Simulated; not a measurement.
# Zr2NO2 MXene monolayer in a perpendicular field, part 2 of 2

Wanted: the out-of-plane response of the Zr2NO2 MXene monolayer. A positive field points along +c.

Plane-wave DFT, PBE-D3(BJ), built-in PAW (set soft_1); PAW set soft_1.

So far. Step 2 (Relaxation): The lattice constant a goes from 3.217 to 3.243 Å.

### Step 3. Single point, field 0

A sawtooth potential applies the field, turning back in the middle of the vacuum. With the dipole correction the typed value is the field outside the slab. The induced dipole is small, so the SCF threshold is tight.

The cell differs from the one that the last finished run ended in (c 41.025 → 22.661 Å).

input.yaml reads:

```yaml
crystal:
  lattice:
    - [3.2433278368, 0.0, 0.0]
    - [-1.6216639184, 2.8088042995, 0.0]
    - [0.0, 0.0, 22.660554201]
  atoms:
    - { symbol: O, position: [0.3333333333, 0.6666666667, 0.3971659263] }
    - { symbol: Zr, position: [0.6666666667, 0.3333333333, 0.4403610177] }
    - { symbol: "N", position: [0.0, 0.0, 0.5] }
    - { symbol: Zr, position: [0.3333333333, 0.6666666667, 0.5596389823] }
    - { symbol: O, position: [0.6666666667, 0.3333333333, 0.6028340737] }
kpoints:
  mp_grid: { grid: [18, 18, 1] }
  band_path:
    path: [[0, 0, 0], [0.5, 0, 0], [0.33333333, 0.33333333, 0], [0, 0, 0]]
    npoints: 16
hamiltonian:
  xc: pbe
  dispersion: d3bj
  pseudopotentials: { kind: paw, paw: { folder: soft_1 } }
scf:
  occupations: { method: fermi_dirac, width: 0.02585 }
  convergence: { dr2_threshold: 1.0e-10 }
efield:
  axis: 3
  dipole_correction: true
  ramp_position: 0.97
  ramp_width: 0.06
  amplitude: 0
output:
  dos: { projected: true, e_range: [-6, 5] }
  write_potential: true
  write_density: true
  volumetric_format: npy
  elf: true
```

The run is started by

```console
> dft run input.yaml --threads 2 --pin off --max-ram 3072MiB --backend cpu --events-out ev --progress --plain --runs-dir out
```

Numbers of over 12 decimals in the logs are rounded to 6 here.

What it wrote:

```text
[...]
Crystal: 5 atoms, lattice volume = 206.435 Å³
Basis set: ecut = 420 eV, 4143 PW (Γ)
Bands: 26, of which v1, the nominal top of the filled ones, is band 21 counted from 1 (20 counted from 0)
Symmetry: 6 space group operations
k-points: 37 of 324 (time reversal used)
[...]
SCF iter   1: F=—  HF=-9901.380945 eV  |F-HF|=—  |Δ(HF+E_count)|=         —  Δρ=9.71e-2  dr2=2.27e1  ethr=3.10e-3  p=0.000 e·Å  D=6.81e-15 V/Å  ΔV_dip=-0.00 eV  dr2_dipole=1.70e-10  V_vac-E_F(+/−)=7.48/7.48 eV  ⟨swp⟩=8.9  Hψ=5526  notcnv=0
efield: sawtooth ramp at fractional position 0.9700 (set: `efield.ramp_position`, or a place that a band, a saddle search or an elastic batch's reference lends), width 0.0600; the density the first Hamiltonian is built on has a dipole p = 0.000 e·Å; the dipole correction subtracts the counter field D = 6.81e-15 V/Å, which shifts the + side's vacuum level by -0.00 eV against the − side's; the planar-averaged density in the ramp window peaks in size at 1.3e-6 e/Å³
[...]
SCF iter   2: F=—  HF=-9900.819362 eV  |F-HF|=—  |Δ(HF+E_count)|=   5.62e-1  Δρ=1.14e-1  dr2=2.54e1  ethr=3.10e-3  p=-0.000 e·Å  D=-7.28e-5 V/Å  ΔV_dip=0.00 eV  dr2_dipole=1.67e-6  V_vac-E_F(+/−)=2.51/2.50 eV  ⟨swp⟩=6.2  Hψ=3120  notcnv=0  defer=44
[...]
SCF iter  12: F=-9895.405188 eV  HF=-9895.405188 eV  |F-HF|=1.09e-11  |Δ(HF+E_count)|=  2.55e-10  Δρ=9.37e-8  dr2=1.71e-11  ethr=1.00e-12  p=-0.000 e·Å  D=-5.49e-8 V/Å  ΔV_dip=0.00 eV  dr2_dipole=3.87e-13  V_vac-E_F(+/−)=4.75/4.75 eV  ⟨swp⟩=12.6  Hψ=4065  notcnv=0
SCF 1 converged in 12 iterations: F = -9895.405188 eV  dr2 = 1.71e-11
[...]
NSCF: frozen V_eff on 49 k-points
efield: sawtooth ramp at fractional position 0.9700 (kept from the solve that this one continues, or follows in the run), width 0.0600; the density the first Hamiltonian is built on has a dipole p = -0.000 e·Å; the dipole correction subtracts the counter field D = -5.49e-8 V/Å, which shifts the + side's vacuum level by +0.00 eV against the − side's; the planar-averaged density in the ramp window peaks in size at 1.7e-6 e/Å³
[...]
SCF converged after 12 iterations
Free energy (F): -9895.405188 eV
[...]
Internal energy: -9895.400591 eV  (E = F + TS)
E sigma→0 (E₀):  -9895.402889 eV
Entropy (-TS):   -0.004597 eV (-0.919 meV/atom)
Fermi energy:    0.951161 eV
Dipole field:    D = 0.000001 V/Å  (p = 0.000001 e·Å, saw-weighted, corrected)
Work function:   Φ+ = 4.7467 eV   Φ− = 4.7467 eV
Levels:          The Fermi level and band energies are counted from a zero that moves with the ramp; work functions are not
[...]
--- Band table (eV; the first three rows and the last of 37) ---
  k-point 0: bands = [... 17 lower, -2.5750, -2.1177, -2.1177, 1.4156, 1.4156, 1.7359, 3.0245, 3.0245, ... 1 higher]
  k-point 1: bands = [... 17 lower, -2.5066, -2.2963, -2.1895, 1.4086, 1.5183, 1.7125, 3.0401, 3.0996, ... 1 higher]
  k-point 2: bands = [... 17 lower, -2.7714, -2.3688, -2.3470, 1.2220, 1.7834, 1.8420, 3.1065, 3.2494, ... 1 higher]
  k-point 36: bands = [... 17 lower, -3.6464, -3.1700, -3.1700, 1.8413, 2.4487, 2.4487, 3.4977, 4.0120, ... 1 higher]
```

It took 17 s on 2 threads of Arm Neoverse V2, shared host; peak memory 0.53 GiB; 33 s of CPU time.

Numbers from this step:

| Item | Value |
| --- | --- |
| energy at zero smearing | -9895.4029 eV |
| work function, upper face | 4.747 eV |
| dipole along the normal | 8.77e-7 e·Å |

Running mean over a fixed 2.7 Å (it still follows the layers) of the planar mean; the ramp of the sawtooth is left out. Table of electron's electrostatic potential energy less the Fermi level by z:

```tsv
z (Å)	electron's electrostatic potential energy less the Fermi level (eV)
3.0	4.75
3.5	4.75
4.0	4.75
4.5	4.75
5.0	4.75
5.5	4.75
6.0	4.74
6.5	4.70
7.0	4.48
7.5	3.22
8.0	0.463
8.5	-3.39
9.0	-7.46
9.5	-10.3
10.0	-11.9
10.5	-12.0
11.0	-11.5
11.5	-11.4
12.0	-11.8
12.5	-12.1
13.0	-10.9
13.5	-8.55
14.0	-4.74
14.5	-0.697
15.0	2.49
15.5	4.24
16.0	4.67
16.5	4.73
17.0	4.74
17.5	4.75
18.0	4.75
18.5	4.75
19.0	4.75
19.5	4.75
```

The density of states has structure finer than the step of the table below, so its rows give means over 0.2 eV, whole bins alone (the curve runs from -6 to 1.99 eV). Peaks (eV: height): -5.67: 17.6, -5.34: 15.5, -5.01: 8.57, -4.62: 20.8, -4.51: 9.51, -4.10: 9.70, -3.68: 13.0.

Table of density of states by energy, zero at the Fermi level; means over each step:

```tsv
energy (eV)	density of states (states/eV a cell)
-5.8	3.86
-5.6	11.0
-5.4	8.55
-5.2	4.67
-5.0	3.96
-4.8	1.90
-4.6	6.97
-4.4	4.65
-4.2	4.83
-4.0	3.96
-3.8	5.13
-3.6	5.03
-3.4	1.76
-3.2	2.04
-3.0	0.0288
-2.8	0
-2.6	0
-2.4	0
-2.2	0
-2.0	0
-1.8	0
-1.6	0
-1.4	0
-1.2	0
-1.0	0
-0.8	0
-0.6	0.796
-0.4	1.56
-0.2	1.75
0.0	2.29
0.2	1.71
0.4	1.20
0.6	1.00
0.8	1.29
1.0	1.30
1.2	2.04
1.4	2.01
1.6	1.80
1.8	3.87
```

Projected DOS per atom over height of the atomic layer and energy from the Fermi level. Layers: O Zr N Zr O from below.

Values in states/eV, 22 rows by 5 columns, each cell a mean:
```
0.13 1.30 0.25 1.30 0.13
0.09 0.74 0.22 0.74 0.09
0.10 0.56 0.15 0.56 0.10
0.07 0.48 0.07 0.48 0.07
0.08 0.51 0.07 0.51 0.08
0.17 0.81 0.12 0.81 0.17
0.21 0.55 0.06 0.55 0.21
0.04 0.09 0.00 0.09 0.04
0.00 0.00 0.00 0.00 0.00
0.00 0.00 0.00 0.00 0.00
0.00 0.00 0.00 0.00 0.00
0.00 0.00 0.00 0.00 0.00
0.00 0.00 0.00 0.00 0.00
0.00 0.00 0.01 0.00 0.00
0.44 0.06 0.80 0.06 0.44
1.18 0.22 1.92 0.22 1.18
1.11 0.28 1.38 0.28 1.11
1.71 0.41 0.97 0.41 1.71
1.58 0.26 0.17 0.26 1.58
1.35 0.47 0.55 0.47 1.35
2.12 1.31 1.86 1.31 2.12
1.70 1.00 1.12 1.00 1.70
```
Columns: height of the atomic layer (Å) from 9 to 13.7 (not evenly spaced); rows upwards: energy from the Fermi level (eV) from -5.96 to 1.96.

The electronic bands at the labelled points (eV, zero at the Fermi level):

```tsv
point	band 17	band 18	band 19	band 20	band 21	band 22	band 23	band 24
Γ	-5.37	-3.53	-3.07	-3.07	0.46	0.46	0.78	2.07
halfway	-5.15	-4.37	-3.77	-3.43	-0.29	1.51	1.68	2.43
M	-4.61	-4.56	-3.68	-3.66	-0.62	1.83	2.71	3.05
halfway	-4.70	-4.48	-4.21	-3.66	0.05	1.91	2.12	2.38
K	-4.60	-4.60	-4.12	-4.12	0.89	1.50	1.50	2.55
halfway	-5.00	-4.29	-4.17	-3.46	0.11	0.93	2.18	2.50
Γ	-5.37	-3.53	-3.07	-3.07	0.46	0.46	0.78	2.07
```

Electrostatic potential energy in the ca plane at fractional y = 0.333, with atoms of Zr and O within 0.2 Å of it. With pseudopotentials it is smooth inside the atoms' cores, unlike the true potential.

Ten even steps from '0' (-46 eV) to '9' (6 eV), each cell a mean:
```
99999999999999999864225788888878999999999999
99999999999999999730001688888522699999999999
99999999999999998720000588998300499999999999
99999999999999999740002688888523799999999999
99999999999999999874336888877778999999999999
99999999999999999988778888765789999999999999
99999999999999999998888888754678999999999999
99999999999999999988778888766789999999999999
```
Columns run along c (16.0 Å, from fractional 0.12 to 0.82 of the cell; values clipped at the 3rd and 97th percentile), rows up along a (3.2 Å). Atoms in or near the plane, at fractional coordinates: Zr at (0.44, 0.67), O at (0.60, 0.67).

ELF in the ca plane at fractional y = 0.333, with atoms of Zr and O within 0.2 Å of it. It is the smooth field of the valence electrons, not physical close to the nuclei.

Ten even steps from '0' (0.00) to '9' (0.83), each cell a mean:
```
00000000000000011125763233112589852100000000
00000000000000000168788212126989984100000000
00000000000000000288359311137856985200000000
00000000000000000158887212125889974100000000
00000000000000012224653243112478752000000000
00000000000000135652112564223222210000000000
00000000000000146774214774245210000000000000
00000000000000135642112564222123310000000000
```
Columns run along c (16.0 Å, from fractional 0.12 to 0.82 of the cell), rows up along a (3.2 Å). Atoms in or near the plane, at fractional coordinates: Zr at (0.44, 0.67), O at (0.60, 0.67).

Valence density in the ca plane at fractional y = 0.333, with atoms of Zr and O within 0.2 Å of it. It is the smooth field of the valence electrons, not physical close to the nuclei.

Ten steps, logarithmic in the rise over the least value, from '0' (0.0 e/Å³) to '9' (6.6 e/Å³), each cell a mean:
```
00000000000000001246665333233555420000000000
00000000000000001268887422224788631000000000
00000000000000001368887522235899731000000000
00000000000000001258887422224688631000000000
00000000000000001245664333333455310000000000
00000000000000012343333344444432100000000000
00000000000000012443323444455421100000000000
00000000000000012333333344344432100000000000
```
Columns run along c (16.0 Å, from fractional 0.12 to 0.82 of the cell), rows up along a (3.2 Å). Atoms in or near the plane, at fractional coordinates: Zr at (0.44, 0.67), O at (0.60, 0.67).

The work function of the upper face is 4.75 eV.

### Step 4. Atoms held, field 0.1 V/Å

input.yaml, as its differences from that of step 3:

```diff
@@ -26,7 +26,6 @@
   dipole_correction: true
-  ramp_position: 0.97
-  ramp_width: 0.06
-  amplitude: 0
+  ramp_position: 0.9325
+  ramp_width: 0.1349
+  amplitude: 0.1
 output:
-  dos: { projected: true, e_range: [-6, 5] }
   write_potential: true
@@ -34,2 +33 @@
   volumetric_format: npy
-  elf: true
```

What it wrote:

```text
[...]
Crystal: 5 atoms, lattice volume = 206.435 Å³
Basis set: ecut = 420 eV, 4143 PW (Γ)
Bands: 26, of which v1, the nominal top of the filled ones, is band 21 counted from 1 (20 counted from 0)
Symmetry: 6 space group operations
k-points: 37 of 324 (time reversal used)
[...]
k-point 0: bands = [... 17 lower, -2.5750, -2.1179, -2.1179, 1.4154, 1.4154, 1.7357, 3.0244, 3.0244, ... 1 higher]
  k-point 1: bands = [... 17 lower, -2.5066, -2.2965, -2.1896, 1.4084, 1.5181, 1.7123, 3.0399, 3.0995, ... 1 higher]
  k-point 2: bands = [... 17 lower, -2.7716, -2.3690, -2.3471, 1.2218, 1.7832, 1.8418, 3.1064, 3.2492, ... 1 higher]
  k-point 36: bands = [... 17 lower, -3.6457, -3.1751, -3.1640, 1.8411, 2.4428, 2.4540, 3.4975, 4.0102, ... 1 higher]
[key lines of the parts left out:]
SCF converged after 12 iterations
Free energy (F): -9895.406610 eV
Fermi energy:    0.950954 eV
Dipole field:    D = 0.024923 V/Å  (p = 0.028433 e·Å, saw-weighted, corrected)
```

Elapsed: 17 s, on 2 threads; peak memory 0.5 GiB.

The dipole is 0.0284 e·Å.

### Step 5. Atoms held, field -0.1 V/Å

input.yaml, as its differences from that of step 4:

```diff
@@ -28,3 +28,3 @@
   ramp_width: 0.1349
-  amplitude: 0.1
+  amplitude: -0.1
 output:
```

What it wrote:

```text
[...]
Crystal: 5 atoms, lattice volume = 206.435 Å³
Basis set: ecut = 420 eV, 4143 PW (Γ)
Bands: 26, of which v1, the nominal top of the filled ones, is band 21 counted from 1 (20 counted from 0)
Symmetry: 6 space group operations
k-points: 37 of 324 (time reversal used)
[...]
k-point 0: bands = [... 17 lower, -2.5752, -2.1180, -2.1180, 1.4152, 1.4152, 1.7356, 3.0242, 3.0242, ... 1 higher]
  k-point 1: bands = [... 17 lower, -2.5068, -2.2966, -2.1898, 1.4082, 1.5180, 1.7121, 3.0397, 3.0993, ... 1 higher]
  k-point 2: bands = [... 17 lower, -2.7718, -2.3692, -2.3473, 1.2216, 1.7830, 1.8416, 3.1062, 3.2490, ... 1 higher]
  k-point 36: bands = [... 17 lower, -3.6459, -3.1753, -3.1642, 1.8409, 2.4427, 2.4539, 3.4974, 4.0100, ... 1 higher]
[key lines of the parts left out:]
SCF converged after 12 iterations
Free energy (F): -9895.406610 eV
Fermi energy:    0.950783 eV
Dipole field:    D = -0.024922 V/Å  (p = -0.028432 e·Å, saw-weighted, corrected)
```

The job ended after 17 s (2 threads; peak memory 0.5 GiB).

The dipole is -0.0284 e·Å.

### Step 6. Response, atoms held

This step: plane-wave DFT, PBE-D3(BJ), built-in PAW (set soft_1); response to a field along the normal, atoms held; PAW set soft_1.

The dipoles give the slope, and the difference of two potentials shows where the field is screened.

Numbers from this step:

* equivalent conductor thickness p/(ε₀AE): 5.648 Å
* distance between the outer atoms: 4.661 Å

Dipole of the cell against applied field:

```tsv
applied field (V/Å)	dipole of the cell (e·Å)
-0.1000	-0.0284
0.0000	8.8e-7
0.1000	0.0284
```

Local field over the applied field, running mean. From the potentials at -0.1 and 0.1 V/Å; running mean over 2.5 Å. Local field over applied field against z:

z (Å), local field over applied field and a bar:
```
     4.11      1.000 ##############################
     4.53      1.000 ##############################
     4.96      0.999 ##############################
     5.24      0.999 ##############################
     5.67      0.996 ##############################
     6.09      0.989 ##############################
     6.51      0.971 #############################
     6.80      0.947 ############################
     7.22      0.877 ##########################
     7.65      0.768 #######################
     8.07      0.633 ###################
     8.36      0.533 ###############
     8.78      0.386 ###########
     9.21      0.255 #######
     9.63      0.153 ####
     9.91      0.105 ##
    10.34      0.059 #
    10.76      0.040 
    11.19      0.038 
    11.47      0.038 
    11.90      0.040 
    12.32      0.059 #
    12.75      0.105 ##
    13.03      0.153 ####
    13.45      0.255 #######
    13.88      0.386 ###########
    14.30      0.533 ###############
    14.59      0.633 ###################
    15.01      0.768 #######################
    15.44      0.877 ##########################
    15.86      0.947 ############################
    16.15      0.971 #############################
    16.57      0.989 ##############################
    17.00      0.996 ##############################
    17.42      0.999 ##############################
    17.70      0.999 ##############################
    18.13      1.000 ##############################
    18.55      1.000 ##############################
```

Electrons, planar mean, per unit field. Table of induced electron density by z:

z (Å), induced electron density (e/Å³ per V/Å) and a bar from the least value:
```
      4.5    0.00000 ###############
      5.0    0.00000 ###############
      5.5    0.00001 ###############
      6.0    0.00003 ###############
      6.5    0.00012 ###############
      7.0    0.00038 ################
      7.5    0.00112 ####################
      8.0    0.00271 ###########################
      8.5    0.00338 ##############################
      9.0    0.00180 #######################
      9.5    0.00073 ##################
     10.0   -0.00003 ###############
     10.5    0.00044 #################
     11.0    0.00037 ################
     11.5   -0.00009 ##############
     12.0   -0.00069 ############
     12.5    0.00002 ###############
     13.0   -0.00016 ##############
     13.5   -0.00200 ######
     14.0   -0.00260 ###
     14.5   -0.00325 
     15.0   -0.00153 ########
     15.5   -0.00055 ############
     16.0   -0.00017 ##############
     16.5   -0.00005 ##############
     17.0   -0.00001 ###############
     17.5    0.00000 ###############
     18.0    0.00000 ###############
     18.5    0.00000 ###############
```

By hand: between -0.1 and 0.1 V/Å the dipole changes by 0.05686 e·Å, a slope of 0.2843 e·Å²/V. A perfect conductor of thickness t has p = ε₀AEt, so t = 180.95 × 0.2843 / 9.110 = 5.65 Å (e/ε₀ = 180.95 V·Å, A in Å²).

The induced dipole is that of a conductor 5.65 Å thick.

### Step 7. Results

| Quantity | Value |
| --- | --- |
| gap without field | none |
| work function, upper face | 4.75 eV |
| equivalent conductor thickness, atoms held | 5.65 Å |

What this shows: The induced dipole equals that of a perfect conductor 5.65 Å thick, while the outer atoms lie 4.66 Å apart. There is no gap over 0.03 eV, with or without the field. The first relaxation ran with spin and lost its moment, and the later runs have none; other magnetic states were not tried. Spin-orbit coupling is left out. The MXene's terminations sit over the metal atoms of its far layer; the site over carbon or nitrogen, which some compounds prefer, was not run.

[Logs are printed without paths, hosts, clocks, repeated set-up lines and the standing remarks that a program may print on its own settings, such as how far it seeks lower states.]

[Hosts, paths, dates, database ids (printed as entryN), source tags and the programs' standing remarks are cut or masked in the printed files.]

[Maps of the electrostatic potential energy from the program leave out the sawtooth potential of an applied field or a dipole correction, so their vacuum need not be flat; planar profiles and work functions include it.]

[The density of states shown here was stored with 400 of the rows of the run's finer table, so its peaks can read low, often by over a quarter, or be missed, and its means over a window can be off by a tenth or more.]
